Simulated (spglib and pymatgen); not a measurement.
LiTaGeO₅ in C2/c

```cif
data_Ge4Li4O20Ta4
_chemical_formula_sum 'Li4 Ta4 Ge4 O20'
_space_group_name_H-M_alt 'C2/c'
_space_group_IT_number 15
_space_group_name_Hall '-C 2yc'
_cell_length_a 7.58331
_cell_length_b 8.07751
_cell_length_c 7.47895
_cell_angle_alpha 90.000
_cell_angle_beta 119.498
_cell_angle_gamma 90.000
loop_
_atom_site_label
_atom_site_type_symbol
_atom_site_symmetry_multiplicity
_atom_site_Wyckoff_symbol
_atom_site_fract_x
_atom_site_fract_y
_atom_site_fract_z
_atom_site_occupancy
Li1 Li 4 e 0.00000 0.69297 0.25000 1
Ta1 Ta 4 a 0.00000 0.00000 0.00000 1
Ge1 Ge 4 e 0.00000 0.36172 0.25000 1
O1 O 8 f 0.00171 0.23855 0.44298 1
O2 O 8 f 0.30125 0.00510 0.15058 1
O3 O 4 e 0.00000 0.06722 0.75000 1
```

**Question.** Do the factor-group analysis of the Γ-point phonons.

**Answer.** Point group 2/m, 16 atoms in the primitive cell, 48 modes. Γ = 9Ag + 12Bg + 12Au + 15Bu. Acoustic: Au + 2Bu. IR active: 11Au + 13Bu. Raman active: 9Ag + 12Bg. Silent: none. (Labels as in phonopy's character tables, standard setting.)

Coordinates from mp-6478 of the Materials Project (computed, not measured). By spglib and pymatgen, symprec 0.01 Å.
